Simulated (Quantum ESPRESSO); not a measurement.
# Collinear magnetic orders of Cr3Fe5 with Quantum ESPRESSO, part 2 of 2

Wanted: the moments of Cr3Fe5 and the energy of each order that was tried.

Quantum ESPRESSO 7.5; PBE; plane waves with GBRV 1.5 PBE potentials, no spin-orbit coupling.

So far, absolute magnetization (μB): step 2 (start 1: ferro ++++++++) 13.6.

### 3. Run 2 (ferri ++−++−−+)

Contents of pw.in:

```
&CONTROL
  calculation = 'scf'
  prefix = 'pwscf'
  outdir = './tmp'
  pseudo_dir = './pseudo'
  disk_io = 'nowf'
/
&SYSTEM
  ibrav = 0
  celldm(1) = 8
  nat = 8
  ntyp = 2
  ecutwfc = 40
  ecutrho = 280
  nbnd = 77
  occupations = 'smearing'
  smearing = 'fd'
  degauss = 0.00367493
  nspin = 2
  starting_magnetization(1) = 0.1562
  starting_magnetization(2) = -0.2143
/
&ELECTRONS
  conv_thr = 1.6d-08
  electron_maxstep = 150
  mixing_beta = 0.3
/
ATOMIC_SPECIES
Fe     55.8450 fe_pbe_v1.5.uspp.F.UPF
Cr     51.9961 cr_pbe_v1.5.uspp.F.UPF
CELL_PARAMETERS alat
   1.3573548429539    0.0000000000000    0.0000000000000
   0.0000000000000    1.3573548429539    0.0000000000000
   0.0000000000000    0.0000000000000    0.6786774214769
ATOMIC_POSITIONS crystal
Fe      0.0000000000    0.0000000000    0.0000000000
Fe      0.2500000000    0.2500000000    0.5000000000
Cr      0.0000000000    0.5000000000    0.0000000000
Fe      0.2500000000    0.7500000000    0.5000000000
Fe      0.5000000000    0.0000000000    0.0000000000
Cr      0.7500000000    0.2500000000    0.5000000000
Cr      0.5000000000    0.5000000000    0.0000000000
Fe      0.7500000000    0.7500000000    0.5000000000
K_POINTS automatic
6 6 11 0 0 0
```

The run is started by

```
$ OMP_NUM_THREADS=1 mpirun -n 4 pw.x -nk 4 -in pw.in > pw.out
```

The log of the run:

```text
[banner, memory and clock lines left out]
Program PWSCF v.7.5 starts

     Message from routine setup:
     using ibrav=0 with symmetry is DISCOURAGED, use correct ibrav instead

     bravais-lattice index     =            0
     lattice parameter (alat)  =       8.0000  a.u.
     unit-cell volume          =     640.2066 (a.u.)^3
     number of atoms/cell      =            8
     number of atomic types    =            2
     number of electrons       =       122.00
     number of Kohn-Sham states=           77
     kinetic-energy cutoff     =      40.0000  Ry
     charge density cutoff     =     280.0000  Ry
     scf convergence threshold =      1.6E-08
     mixing beta               =       0.3000
     number of iterations used =            8  plain     mixing
     Exchange-correlation=  SLA  PW   PBX  PBC
                           (   1   4   3   4   0   0   0)

     celldm(1)=   8.000000  celldm(2)=   0.000000  celldm(3)=   0.000000
     celldm(4)=   0.000000  celldm(5)=   0.000000  celldm(6)=   0.000000

     crystal axes: (cart. coord. in units of alat)
               a(1) = (   1.357355   0.000000   0.000000 )
               a(2) = (   0.000000   1.357355   0.000000 )
               a(3) = (   0.000000   0.000000   0.678677 )

     reciprocal axes: (cart. coord. in units 2 pi/alat)
               b(1) = (  0.736727  0.000000  0.000000 )
               b(2) = (  0.000000  0.736727  0.000000 )
               b(3) = (  0.000000  0.000000  1.473454 )

     PseudoPot. # 1 for Fe read from file:
     fe_pbe_v1.5.uspp.F.UPF
     Pseudo is Ultrasoft + core correction, Zval = 16.0

     PseudoPot. # 2 for Cr read from file:
     cr_pbe_v1.5.uspp.F.UPF
     Pseudo is Ultrasoft + core correction, Zval = 14.0

     atomic species   valence    mass     pseudopotential
     Fe               16.00    55.84500     Fe( 1.00)
     Cr               14.00    51.99610     Cr( 1.00)

     Starting magnetic structure
     atomic species   magnetization
     Fe              0.156
     Cr             -0.214

      4 Sym. Ops. (no inversion) found ( 2 have fractional translation)

   Cartesian axes

     site n.     atom                  positions (alat units)
         1        Fe     tau(   1) = (   0.0000000   0.0000000   0.0000000  )
         2        Fe     tau(   2) = (   0.3393387   0.3393387   0.3393387  )
         3        Cr     tau(   3) = (   0.0000000   0.6786774   0.0000000  )
         4        Fe     tau(   4) = (   0.3393387   1.0180161   0.3393387  )
         5        Fe     tau(   5) = (   0.6786774   0.0000000   0.0000000  )
         6        Cr     tau(   6) = (   1.0180161   0.3393387   0.3393387  )
         7        Cr     tau(   7) = (   0.6786774   0.6786774   0.0000000  )
         8        Fe     tau(   8) = (   1.0180161   1.0180161   0.3393387  )

     number of k points=    96  Fermi-Dirac smearing, width (Ry)=  0.0037
                       cart. coord. in units 2pi/alat
        k(    1) = (   0.0000000   0.0000000   0.0000000), wk =   0.0025253
        k(    2) = (   0.0000000   0.0000000   0.1339504), wk =   0.0050505
        k(    3) = (   0.0000000   0.0000000   0.2679007), wk =   0.0050505
        k(    4) = (   0.0000000   0.0000000   0.4018511), wk =   0.0050505
        k(    5) = (   0.0000000   0.0000000   0.5358015), wk =   0.0050505
        [... 91 further k-points ...]

     Dense  grid:    50733 G-vectors     FFT dimensions: (  60,  60,  30)

     Smooth grid:    21845 G-vectors     FFT dimensions: (  48,  45,  24)

     Check: negative core charge=   -0.000049
     Generating pointlists ...
     new r_m :   0.2424 (alat units)  1.9396 (a.u.) for type    1
     new r_m :   0.2424 (alat units)  1.9396 (a.u.) for type    2

     Initial potential from superposition of free atoms

     starting charge     113.9999, renormalised to     122.0000

     negative rho (up, down):  2.379E-03 3.694E-03
     Starting wfcs are   95 randomized atomic wfcs

     Self-consistent Calculation

     iteration #  1     ecut=    40.00 Ry     beta= 0.30
     Davidson diagonalization with overlap
     ethr =  1.00E-02,  avg # of iterations =  3.0

     negative rho (up, down):  3.227E-03 3.336E-03

     total energy              =   -1772.87455278 Ry
     estimated scf accuracy    <      22.98060915 Ry

     total magnetization       =     4.03 Bohr mag/cell
     absolute magnetization    =    11.62 Bohr mag/cell

     iteration #  2     ecut=    40.00 Ry     beta= 0.30
     Davidson diagonalization with overlap
     ethr =  1.00E-02,  avg # of iterations =  3.7

     negative rho (up, down):  3.588E-03 3.683E-03

     total energy              =   -1770.88508344 Ry
     estimated scf accuracy    <      83.96775888 Ry

     total magnetization       =     0.83 Bohr mag/cell
     absolute magnetization    =     2.61 Bohr mag/cell

     [... further iterations left out ...]

     iteration # 41     ecut=    40.00 Ry     beta= 0.30
     Davidson diagonalization with overlap
     ethr =  3.75E-11,  avg # of iterations =  2.2

     negative rho (up, down):  3.396E-03 2.634E-03

     total energy              =   -1778.17244878 Ry
     estimated scf accuracy    <       0.00000031 Ry

     total magnetization       =    10.27 Bohr mag/cell
     absolute magnetization    =    13.61 Bohr mag/cell

     iteration # 42     ecut=    40.00 Ry     beta= 0.30
     Davidson diagonalization with overlap
     ethr =  3.75E-11,  avg # of iterations =  2.3

     negative rho (up, down):  3.396E-03 2.634E-03

     Magnetic moment per site  (integrated on atomic sphere of radius R)
     atom   1 (R=0.242)  charge= 14.4445  magn=  2.4315
     atom   2 (R=0.242)  charge= 14.4571  magn=  2.2892
     atom   3 (R=0.242)  charge= 12.1778  magn= -0.5873
     atom   4 (R=0.242)  charge= 14.4556  magn=  2.2624
     atom   5 (R=0.242)  charge= 14.4445  magn=  2.4315
     atom   6 (R=0.242)  charge= 12.1994  magn=  0.1769
     atom   7 (R=0.242)  charge= 12.1778  magn= -0.5873
     atom   8 (R=0.242)  charge= 14.4587  magn=  2.2182

     End of self-consistent calculation

     Number of k-points >= 100: set verbosity='high' to print the bands.

     the Fermi energy is    18.0807 ev

!    total energy              =   -1778.17244880 Ry
     estimated scf accuracy    <       0.00000001 Ry
     smearing contrib. (-TS)   =      -0.00445769 Ry
     internal energy E=F+TS    =   -1778.16799111 Ry

     The total energy is F=E-TS. E is the sum of the following terms:
     one-electron contribution =    -770.66419716 Ry
     hartree contribution      =     454.07928508 Ry
     xc contribution           =    -213.21050802 Ry
     ewald contribution        =   -1248.37257100 Ry

     total magnetization       =    10.27 Bohr mag/cell
     absolute magnetization    =    13.61 Bohr mag/cell

     convergence has been achieved in  42 iterations
```

It took 29 min on 4 MPI ranks of Intel Xeon at 2.50GHz (Skylake/Cascade Lake), shared host; peak memory 1.1 GiB; 1.9 h of CPU time.

Spin moment in the atom's sphere by atom:

```
atom  spin moment in the atom's sphere (μB)
 Fe1                                   2.43
 Fe2                                   2.29
 Cr3                                  -0.59
 Fe4                                   2.26
 Fe5                                   2.43
 Cr6                                   0.18
 Cr7                                  -0.59
 Fe8                                   2.22
```

Read from the output:

| Item | Value |
| --- | --- |
| smearing term TS | 0.06065 eV |
| magnetization | 10.27 μB |
| absolute magnetization | 13.61 μB |
| final state | ferrimagnetic |

The typed signs were not kept.

Spin density in the ab plane at fractional z = 0.000, with atoms of Fe and Cr within 0.2 Å of it.

Values in e/Å³, 16 rows by 16 columns, each cell a mean:
```
 3.5  1.2  0.2  0.0  0.0  0.1  0.5  2.2  3.6  1.3  0.2  0.0  0.0  0.1  0.5  2.3
 0.7  0.3  0.0  0.0  0.0  0.0  0.1  0.5  0.7  0.3  0.0  0.0  0.0  0.0  0.1  0.5
 0.1  0.0  0.0  0.0  0.0  0.0  0.0  0.1  0.1  0.0  0.0  0.0  0.0  0.0  0.0  0.1
 0.0  0.0  0.0  0.0  0.0  0.0  0.0  0.0  0.0  0.0  0.0  0.0  0.0  0.0  0.0  0.0
 0.0  0.0  0.0  0.0  0.0  0.0  0.0  0.0  0.0  0.0  0.0  0.0  0.0  0.0  0.0  0.0
-0.1 -0.1  0.0  0.0  0.0  0.0 -0.1 -0.1 -0.1 -0.1  0.0  0.0  0.0  0.0  0.0 -0.1
-0.3 -0.2 -0.1  0.0  0.0  0.0 -0.1 -0.3 -0.3 -0.1  0.0  0.0  0.0  0.0 -0.1 -0.2
-0.6 -0.3 -0.1  0.0  0.0  0.0 -0.1 -0.5 -0.6 -0.1  0.0  0.0  0.0  0.0 -0.1 -0.4
-0.5 -0.1  0.0  0.0  0.0  0.0 -0.1 -0.3 -0.6 -0.3 -0.1  0.0  0.0  0.0 -0.1 -0.6
-0.1 -0.1  0.0  0.0  0.0  0.0 -0.1 -0.1 -0.1 -0.1  0.0  0.0  0.0  0.0 -0.1 -0.1
 0.0  0.0  0.0  0.0  0.0  0.0  0.0  0.0  0.0  0.0  0.0  0.0  0.0  0.0  0.0  0.0
 0.0  0.0  0.0  0.0  0.0  0.0  0.0  0.0  0.0  0.0  0.0  0.0  0.0  0.0  0.0  0.0
 0.0  0.0  0.0  0.0  0.0  0.0  0.0  0.0  0.0  0.0  0.0  0.0  0.0  0.0  0.0  0.0
 0.3  0.1  0.0  0.0  0.0  0.0  0.0  0.2  0.3  0.1  0.0  0.0  0.0  0.0  0.1  0.2
 2.0  0.6  0.1  0.0  0.0  0.0  0.3  1.2  2.0  0.6  0.1  0.0  0.0  0.0  0.3  1.2
 5.0  2.1  0.3  0.0  0.0  0.1  0.8  3.7  5.0  2.0  0.3  0.0  0.0  0.1  0.8  3.6
```
Columns run along a (5.7 Å), rows up along b (5.7 Å). Atoms in or near the plane, at fractional coordinates: Fe at (0.00, 0.00), Cr at (0.00, 0.50), Fe at (0.50, 0.00), Cr at (0.50, 0.50).

Valence density in the ab plane at fractional z = 0.000, with atoms of Fe and Cr within 0.2 Å of it. It is the smooth field of the valence electrons, not physical close to the nuclei.

Ten steps, logarithmic in the rise over the least value, from '_' (0 e/Å³) to '@' (22 e/Å³), each cell a mean:
```
@@##--____..++@@@@##--____..++@@
++==..______::++++==..______::++
..____________....____________..
________________________________
________________________________
--::________..----::________..--
##**::______==####**::______==##
####--____..++%%####--____..++%%
%%##--____..++%%%%##--____..++%%
++==..______::++++==..______::++
..____________......__________..
________________________________
________________________________
--::________..----::________..--
%%**::______==##%%**::____..==##
@@%%--____..++@@@@%%--____..++@@
```
Columns run along a (5.7 Å), rows up along b (5.7 Å). Atoms in or near the plane, at fractional coordinates: Fe at (0.00, 0.00), Cr at (0.00, 0.50), Fe at (0.50, 0.00), Cr at (0.50, 0.50).

### 4. Run 3 (no spin polarisation)

Changes to pw.in since step 3:

```diff
@@ -14,3 +14,3 @@
   ecutrho = 280
-  nbnd = 77
+  nbnd = 76
   occupations = 'smearing'
@@ -18,5 +18,2 @@
   degauss = 0.00367493
-  nspin = 2
-  starting_magnetization(1) = 0.1562
-  starting_magnetization(2) = -0.2143
 /
```

The log of the run:

```text
     [... lines left out ...]
Program PWSCF v.7.5 starts
     [... lines left out ...]
     number of atoms/cell      =            8
     [... lines left out ...]
     number of electrons       =       122.00
     number of Kohn-Sham states=           76
     kinetic-energy cutoff     =      40.0000  Ry
     charge density cutoff     =     280.0000  Ry
     scf convergence threshold =      1.6E-08
     [... lines left out ...]
      4 Sym. Ops. (no inversion) found ( 2 have fractional translation)
     [... lines left out ...]
     number of k points=    96  Fermi-Dirac smearing, width (Ry)=  0.0037
     [... lines left out ...]
     iteration # 23     ecut=    40.00 Ry     beta= 0.30
     [... lines left out ...]
     the Fermi energy is    18.0153 ev
!    total energy              =   -1777.99689875 Ry
     estimated scf accuracy    <          8.7E-09 Ry
     smearing contrib. (-TS)   =      -0.01549389 Ry
     [... lines left out ...]
     convergence has been achieved in  23 iterations
```

Wall time 7.2 min (4 MPI ranks); peak memory 0.78 GiB.

Read from the output:

```
smearing term TS : 0.2108 eV
final state      : non-magnetic (no spin polarisation)
```

### 5. The states side by side

An order is kept where moments of 0.15 μB or more survive with the typed signs; meshes match where a doubled cell samples the same k points as the first cell.

Ferrimagnetic means that a moment over 0.15 μB on a transition or rare-earth metal, induced ones included, opposes the net moment. Orders:

```
               start    final state  typed order kept  energy over the lowest (meV a seeded atom)  largest site moment (μB)  net moment (μB a cell of the first run)  mesh matched  CPU time (s)
      ferro ++++++++  ferrimagnetic                no                                           0                     2.431                                    10.27           yes          6191
      ferri ++-++--+  ferrimagnetic                no                                           0                     2.432                                    10.27           yes          6852
no spin polarisation   non-magnetic                 -                                       298.6                         0                                        0           yes          1724
```

### 6. Summary of results

| Item | Value |
| --- | --- |
| lowest state found | ferrimagnetic (from ferro ++++++++ and ferri ++-++--+) |
| largest site moment | 2.43 μB |
| state without moments | 299 meV a seeded atom higher |

What this shows: 2 starts left the typed signs, so such an energy belongs to the state reached, not the one typed. Only these 3 starts were compared; other wavevectors, canted and longer-period orders were not. The cell was built by rule and the atoms were not relaxed, which can move these energies.

[Logs and program files are shortened in this print: banners, set-up blocks, solver, clock and traceback lines can be left out without a mark of their own.]

[Logs are printed without paths, hosts, clocks, repeated set-up lines and the standing remarks that a program may print on its own settings, such as how far it seeks lower states.]

[Hosts, paths, dates, database ids (printed as entryN), source tags and the programs' standing remarks are cut or masked in the printed files.]

[Where a cell is said to come from a database of computed structures, the database is the Materials Project.]
